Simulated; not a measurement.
# Sc2NF2 monolayer: phonons and vibrational spectra

Wanted: phonon frequencies of Sc2NF2 monolayer and what follows from them.

Method: DFT PBE, scalar-relativistic, plane waves, PAW; PAW set soft_1.

Most raw output is cut from this account.

## Step 1: The starting structure

The cell holds 5 atoms: 1 N, 2 Sc and 2 F. Cell: a = 3.350 Å, b = 3.350 Å, c = 20.000 Å, α = 90.0°, β = 90.0°, γ = 120.0°. Vacuum lies along c.

## Step 2: Bringing the structure to rest

Harmonic phonons are second derivatives at a point where the forces vanish, and they are wanted at zero stress, so atoms and cell are relaxed first.

The program solves this slab on a cell height of its own, 33.2 Å, in place of the one typed.

File input.yaml:

```yaml
crystal:
  lattice:
    - [3.35, 0.0, 0.0]
    - [-1.675, 2.90119, 0.0]
    - [0.0, 0.0, 20.0]
  atoms:
    - { symbol: "N", position: [0.0, 0.0, 0.5] }
    - { symbol: Sc, position: [0.333333, 0.666667, 0.56] }
    - { symbol: Sc, position: [0.666667, 0.333333, 0.44] }
    - { symbol: F, position: [0.666667, 0.333333, 0.6175] }
    - { symbol: F, position: [0.333333, 0.666667, 0.3825] }
  periodic: [true, true, false]
kpoints:
  mp_grid: { grid: [12, 12, 1] }
hamiltonian:
  xc: pbe
  pseudopotentials: { kind: paw, paw: { folder: soft_1 } }
scf:
  occupations: { method: gaussian, width: 0.1 }
output:
  forces: true
  stress: true
  eigenvalues: true
  write_density: true
  write_potential: true
  elf: true
  volumetric_format: npy
relax:
  adjacent_minimum: "off"
  f_tol: 0.005
  max_steps: 80
  cell: { stress_2d_tol: 0.02 }
```

Started as:

```
$ dft run input.yaml --threads 4 --pin off --max-ram 16384MiB --backend cpu --events-out ev --progress --plain --runs-dir out
```

Elapsed: 39 s, on 4 threads of Arm Neoverse V1, shared host; peak memory 0.7 GiB; 2.4 min of CPU time.

This run has no spin polarisation although its electron count is odd.

Relaxation path:

```
step  energy less that of the first step (eV)  largest force component (eV/Å)  volume (Å³)
   1                                   0.0000                          0.1007       322.67
   2                                  -0.1505                          0.6421       291.23
   3                                  -0.0658                          2.0353       285.75
   4                                  -0.2370                          0.2624       292.24
   5                                  -0.2475                          0.0320       294.29
   6                                  -0.2475                          0.0005       294.29
  7*                                  -0.2424                          0.0010       294.29
   8                                  -0.2427                          0.0006       293.86
  9*                                  -0.2425                          0.0007       293.86
```

Relaxation steps marked * repeat the geometry before them on a plane-wave basis chosen anew for their cell, so energy and pressure can jump there. Relaxation step 3 was tried and not accepted.

The run keeps the 12 symmetry operations that it works with, so distortions that break them were not tested.

```
cell as run  before  after  change
      a (Å)   3.350  3.197  -4.6 %
      b (Å)   3.350  3.197  -4.6 %
```

The atoms that moved most (Å, along periodic axes as changes of fractional coordinates times the final cell, across vacuum about the mean position):

```
atom     dx     dy      dz  length
  F4  0.000  0.000   0.066   0.066
  F5  0.000  0.000  -0.066   0.066
 Sc2  0.000  0.000   0.023   0.023
 Sc3  0.000  0.000  -0.023   0.023
```

The relaxed structure:

```xyz
5
Lattice="3.1970 0.0000 0.0000 -1.5985 2.7687 0.0000 0.0000 0.0000 33.2000" Properties=species:S:1:pos:R:3
N     0.0000    0.0000   10.0000
Sc    0.0000    1.8458   11.2234
Sc    1.5985    0.9229    8.7766
F     1.5985    0.9229   12.4164
F     0.0000    1.8458    7.5836
```

Numbers from this step:

- gap on the k-mesh: 0 eV
- area per atom: 1.77 Å²

Valence density in the ac plane at fractional y = 0.333, with atoms of Sc and F within 0.2 Å of it. It is the smooth field of the valence electrons, not physical close to the nuclei.

Ten steps, logarithmic in the rise over the least value, from '0' (0.00 × 1e0 e/Å³) to '9' (5.95 × 1e0 e/Å³), each cell a mean:
```
0000000000000000
0000000000000000
0000000000000000
0000000000000000
0000000000000000
0000000000000000
0000000000000000
0000000000000000
0000000000000000
0000000000000000
0000000000000000
0000000000000000
0000000000000000
0000000000000000
1100012468998643
3333333457887643
3444443333333333
3333334689999864
2333332234444322
0000000000000000
0000000000000000
0000000000000000
0000000000000000
0000000000000000
```
Columns run along a (3.2 Å), rows up along c (33.2 Å). Atoms in or near the plane, at fractional coordinates: Sc at (0.67, 0.26), F at (0.67, 0.37).

ELF in the ac plane at fractional y = 0.333, with atoms of Sc and F within 0.2 Å of it. It is the smooth field of the valence electrons, not physical close to the nuclei.

Ten even steps from '_' (0.00) to '@' (0.67), each cell a mean:
```
________________________________
________________________________
________________________________
________________________________
________________________________
________________________________
________________________________
________________________________
________________________________
________________________________
________________________________
________________________________
________________________________
________________________________
--..______::++%%@@@@@@@@@@@@%%**
....::::::..::==**########**++--
++**####**++==--::::::::::::::==
..::--==--..::**%%%%**++##@@##--
--**####**==::....::::--::......
__........______________________
________________________________
________________________________
________________________________
________________________________
```
Columns run along a (3.2 Å), rows up along c (33.2 Å). Atoms in or near the plane, at fractional coordinates: Sc at (0.67, 0.26), F at (0.67, 0.37).

Electrostatic potential energy in the ac plane at fractional y = 0.333, with atoms of Sc and F within 0.2 Å of it. With pseudopotentials it is smooth inside the atoms' cores, unlike the true potential.

Ten even steps from '_' (-26 eV) to '@' (0 eV), each cell a mean:
```
@@@@@@@@@@@@@@@@@@@@@@@@@@@@@@@@
@@@@@@@@@@@@@@@@@@@@@@@@@@@@@@@@
@@@@@@@@@@@@@@@@@@@@@@@@@@@@@@@@
@@@@@@@@@@@@@@@@@@@@@@@@@@@@@@@@
@@@@@@@@@@@@@@@@@@@@@@@@@@@@@@@@
@@@@@@@@@@@@@@@@@@@@@@@@@@@@@@@@
@@@@@@@@@@@@@@@@@@@@@@@@@@@@@@@@
@@@@@@@@@@@@@@@@@@@@@@@@@@@@@@@@
@@@@@@@@@@@@@@@@@@@@@@@@@@@@@@@@
@@@@@@@@@@@@@@@@@@@@@@@@@@@@@@@@
@@@@@@@@@@@@@@@@@@@@@@@@@@@@@@@@
@@@@@@@@@@@@@@@@@@@@@@@@@@@@@@@@
@@@@@@@@@@@@@@@@@@@@@@@@@@@@@@@@
@@@@@@@@@@@@@@@@@@@@@@@@@@@@@@@@
@@@@@@@@@@@@@@%%**========++##@@
**++====++++**##++========++**##
####****########################
**##%%%%##**==..______________--
%%%%%%%%%%%%%%##**++++++++**##%%
@@@@@@@@@@@@@@@@@@@@@@@@@@@@@@@@
@@@@@@@@@@@@@@@@@@@@@@@@@@@@@@@@
@@@@@@@@@@@@@@@@@@@@@@@@@@@@@@@@
@@@@@@@@@@@@@@@@@@@@@@@@@@@@@@@@
@@@@@@@@@@@@@@@@@@@@@@@@@@@@@@@@
```
Columns run along a (3.2 Å; values clipped at the 3rd and 97th percentile), rows up along c (33.2 Å). Atoms in or near the plane, at fractional coordinates: Sc at (0.67, 0.26), F at (0.67, 0.37).

## Step 3: Tight relaxation

Phonons need a cell at rest on their own settings, so the relaxation is repeated with tight tolerances on forces and stress, using the mesh and the filling of the phonon run that follows.

input.yaml, the sections that differ from step 2:

```yaml
crystal:
  lattice:
    - [3.1969631163, 0.0, 0.0]
    - [-1.5984815581, 2.7686512737, 0.0]
    - [0.0, 0.0, 33.2]
  atoms:
    - { symbol: "N", position: [0.0, 0.0, 0.3012048193] }
    - { symbol: Sc, position: [0.3333333333, 0.6666666667, 0.3380549841] }
    - { symbol: Sc, position: [0.6666666667, 0.3333333333, 0.2643546545] }
    - { symbol: F, position: [0.6666666667, 0.3333333333, 0.373987441] }
    - { symbol: F, position: [0.3333333333, 0.6666666667, 0.2284221975] }
  periodic: [true, true, false]
scf:
  occupations: { method: methfessel_paxton, width: 0.2 }
relax:
  adjacent_minimum: "off"
  f_tol: 0.001
  max_steps: 60
  cell: { stress_2d_tol: 0.002 }
# kpoints, hamiltonian, output: as in step 2
```

Elapsed: 17 s, on 4 threads; peak memory 0.69 GiB.

Little changed from the start: no atom moved by 0.005 Å and no cell edge by 0.1 %.

Valence density in the ac plane at fractional y = 0.333, with atoms of Sc and F within 0.2 Å of it. It is the smooth field of the valence electrons, not physical close to the nuclei.

Ten steps, logarithmic in the rise over the least value, from '_' (0.00 × 1e0 e/Å³) to '@' (5.95 × 1e0 e/Å³), each cell a mean:
```
________________________________
________________________________
________________________________
________________________________
________________________________
________________________________
________________________________
________________________________
________________________________
________________________________
________________________________
________________________________
________________________________
________________________________
....______..::==**%%@@@@%%**==--
--------------==++##%%%%##**==--
--==========--------------------
------------==**%%@@@@@@@@%%**==
::----------::::--========--::::
________________________________
________________________________
________________________________
________________________________
________________________________
```
Columns run along a (3.2 Å), rows up along c (33.2 Å). Atoms in or near the plane, at fractional coordinates: Sc at (0.67, 0.26), F at (0.67, 0.37).

ELF in the ac plane at fractional y = 0.333, with atoms of Sc and F within 0.2 Å of it. It is the smooth field of the valence electrons, not physical close to the nuclei.

Values, 24 rows by 16 columns, each cell a mean:
```
0.00 0.00 0.00 0.00 0.00 0.00 0.00 0.00 0.00 0.00 0.00 0.00 0.00 0.00 0.00 0.00
0.00 0.00 0.00 0.00 0.00 0.00 0.00 0.00 0.00 0.00 0.00 0.00 0.00 0.00 0.00 0.00
0.00 0.00 0.00 0.00 0.00 0.00 0.00 0.00 0.00 0.00 0.00 0.00 0.00 0.00 0.00 0.00
0.00 0.00 0.00 0.00 0.00 0.00 0.00 0.00 0.00 0.00 0.00 0.00 0.00 0.00 0.00 0.00
0.00 0.00 0.00 0.00 0.00 0.00 0.00 0.00 0.00 0.00 0.00 0.00 0.00 0.00 0.00 0.00
0.00 0.00 0.00 0.00 0.00 0.00 0.00 0.00 0.00 0.00 0.00 0.00 0.00 0.00 0.00 0.00
0.00 0.00 0.00 0.00 0.00 0.00 0.00 0.00 0.00 0.00 0.00 0.00 0.00 0.00 0.00 0.00
0.00 0.00 0.00 0.00 0.00 0.00 0.00 0.00 0.00 0.00 0.00 0.00 0.00 0.00 0.00 0.00
0.00 0.00 0.00 0.00 0.00 0.00 0.00 0.00 0.00 0.00 0.00 0.00 0.00 0.00 0.00 0.00
0.00 0.00 0.00 0.00 0.00 0.00 0.00 0.00 0.00 0.00 0.00 0.00 0.00 0.00 0.00 0.00
0.00 0.00 0.00 0.00 0.00 0.00 0.00 0.00 0.00 0.00 0.00 0.00 0.00 0.00 0.00 0.00
0.00 0.00 0.00 0.00 0.00 0.00 0.00 0.00 0.00 0.00 0.00 0.00 0.00 0.00 0.00 0.00
0.00 0.00 0.00 0.00 0.00 0.00 0.00 0.00 0.00 0.00 0.00 0.00 0.00 0.00 0.00 0.00
0.01 0.00 0.00 0.00 0.00 0.01 0.02 0.03 0.04 0.06 0.06 0.06 0.06 0.05 0.03 0.02
0.24 0.07 0.01 0.01 0.04 0.18 0.38 0.54 0.64 0.67 0.65 0.65 0.67 0.65 0.58 0.45
0.12 0.11 0.15 0.16 0.14 0.13 0.19 0.32 0.44 0.50 0.50 0.50 0.50 0.47 0.37 0.22
0.37 0.43 0.47 0.47 0.45 0.39 0.30 0.21 0.16 0.15 0.16 0.16 0.16 0.16 0.20 0.28
0.12 0.18 0.26 0.28 0.21 0.13 0.18 0.43 0.60 0.55 0.42 0.39 0.51 0.61 0.51 0.25
0.27 0.40 0.48 0.49 0.43 0.32 0.19 0.11 0.12 0.17 0.20 0.20 0.18 0.13 0.09 0.13
0.05 0.08 0.09 0.09 0.08 0.06 0.04 0.02 0.01 0.00 0.00 0.00 0.00 0.00 0.01 0.03
0.00 0.00 0.00 0.00 0.00 0.00 0.00 0.00 0.00 0.00 0.00 0.00 0.00 0.00 0.00 0.00
0.00 0.00 0.00 0.00 0.00 0.00 0.00 0.00 0.00 0.00 0.00 0.00 0.00 0.00 0.00 0.00
0.00 0.00 0.00 0.00 0.00 0.00 0.00 0.00 0.00 0.00 0.00 0.00 0.00 0.00 0.00 0.00
0.00 0.00 0.00 0.00 0.00 0.00 0.00 0.00 0.00 0.00 0.00 0.00 0.00 0.00 0.00 0.00
```
Columns run along a (3.2 Å), rows up along c (33.2 Å). Atoms in or near the plane, at fractional coordinates: Sc at (0.67, 0.26), F at (0.67, 0.37).

Electrostatic potential energy in the ac plane at fractional y = 0.333, with atoms of Sc and F within 0.2 Å of it. With pseudopotentials it is smooth inside the atoms' cores, unlike the true potential.

Ten even steps from '_' (-26 eV) to '@' (0 eV), each cell a mean:
```
@@@@@@@@@@@@@@@@@@@@@@@@@@@@@@@@
@@@@@@@@@@@@@@@@@@@@@@@@@@@@@@@@
@@@@@@@@@@@@@@@@@@@@@@@@@@@@@@@@
@@@@@@@@@@@@@@@@@@@@@@@@@@@@@@@@
@@@@@@@@@@@@@@@@@@@@@@@@@@@@@@@@
@@@@@@@@@@@@@@@@@@@@@@@@@@@@@@@@
@@@@@@@@@@@@@@@@@@@@@@@@@@@@@@@@
@@@@@@@@@@@@@@@@@@@@@@@@@@@@@@@@
@@@@@@@@@@@@@@@@@@@@@@@@@@@@@@@@
@@@@@@@@@@@@@@@@@@@@@@@@@@@@@@@@
@@@@@@@@@@@@@@@@@@@@@@@@@@@@@@@@
@@@@@@@@@@@@@@@@@@@@@@@@@@@@@@@@
@@@@@@@@@@@@@@@@@@@@@@@@@@@@@@@@
@@@@@@@@@@@@@@@@@@@@@@@@@@@@@@@@
@@@@@@@@@@@@@@%%**========++##@@
**++====++++**##++========++**##
####****########################
**##%%%%##**==..______________--
%%%%%%%%%%%%%%##**++++++++**##%%
@@@@@@@@@@@@@@@@@@@@@@@@@@@@@@@@
@@@@@@@@@@@@@@@@@@@@@@@@@@@@@@@@
@@@@@@@@@@@@@@@@@@@@@@@@@@@@@@@@
@@@@@@@@@@@@@@@@@@@@@@@@@@@@@@@@
@@@@@@@@@@@@@@@@@@@@@@@@@@@@@@@@
```
Columns run along a (3.2 Å; values clipped at the 3rd and 97th percentile), rows up along c (33.2 Å). Atoms in or near the plane, at fractional coordinates: Sc at (0.67, 0.26), F at (0.67, 0.37).

The largest force component left is 0.44 meV/Å, within the tolerances set.

## Step 4: Modes at Γ

The zone centre comes first: it holds the modes that light can see, as far as symmetry allows. No field response is asked, since the mesh shows no gap.

input.yaml, the sections that differ from step 3:

```yaml
crystal:
  lattice:
    - [3.1965550673, 0.0, 0.0]
    - [-1.5982775336, 2.7682978929, 0.0]
    - [0.0, 0.0, 33.2]
  atoms:
    - { symbol: "N", position: [0.0, 0.0, 0.3012048193] }
    - { symbol: Sc, position: [0.3333333333, 0.6666666667, 0.3380581579] }
    - { symbol: Sc, position: [0.6666666667, 0.3333333333, 0.2643514806] }
    - { symbol: F, position: [0.6666666667, 0.3333333333, 0.3739954509] }
    - { symbol: F, position: [0.3333333333, 0.6666666667, 0.2284141877] }
  periodic: [true, true, false]
output:
  eigenvalues: true
phonons:
  method: dfpt
# kpoints, hamiltonian, scf: as in step 3
# relax: removed
```

The job ended after 2.1 min (4 threads; peak memory 1.5 GiB).

Numbers from this step:

| Item | Value |
| --- | --- |
| sum-rule residual before enforcement | 4.09e-5 eV/Å² |
| point group | -3m |
| highest optical mode at the zone centre (no LO-TO term) | 547.1 cm⁻¹ |
| lowest optical zone-centre mode | 167.9 cm⁻¹ |

Patterns of degenerate modes are one choice out of their space. The modes at Γ (shares of kinetic energy by element, %):

```
mode  frequency (cm⁻¹)  symmetry  N %  Sc %  F %
   1               0.0  acoustic   10    63   27
   2               0.0  acoustic   10    63   27
   3               0.0  acoustic   10    63   27
   4             167.9        Eg    0    52   48
   5             167.9        Eg    0    52   48
   6             262.9       A1g    0    41   59
   7             274.4        Eu    3    24   73
   8             274.4        Eu    3    24   73
   9             276.5        Eg    0    48   52
  10             276.5        Eg    0    48   52
  11             424.1       A2u   20    13   67
  12             487.4       A1g    0    59   41
  13             504.4        Eu   87    12    0
  14             504.4        Eu   87    12    0
  15             547.1       A2u   70    24    6
```

Displacements in mode 4 (167.9 cm⁻¹), the largest set to 1:
```
N1   0.00  0.00  0.00
Sc2 -0.67 -0.63  0.00
Sc3  0.67  0.63  0.00
F4  -1.00 -0.94  0.00
F5   1.00  0.94  0.00
```

Displacements in mode 9 (276.5 cm⁻¹), the largest set to 1:
```
N1   0.00  0.00  0.00
Sc2  0.63  0.19  0.00
Sc3 -0.63 -0.19  0.00
F4  -1.00 -0.31  0.00
F5   1.00  0.31  0.00
```

Before it was imposed, the acoustic sum rule was missed by 4.1e-5 eV/Å². Small misses are needed for a sound result but don't prove that mesh and cutoff are converged. The lowest optical mode is real, 168 cm⁻¹.

[end of part 1 of 2]

[Logs are printed without paths, hosts, clocks, repeated set-up lines and the standing remarks that a program may print on its own settings, such as how far it seeks lower states.]

[Hosts, paths, dates, database ids (printed as entryN), source tags and the programs' standing remarks are cut or masked in the printed files.]
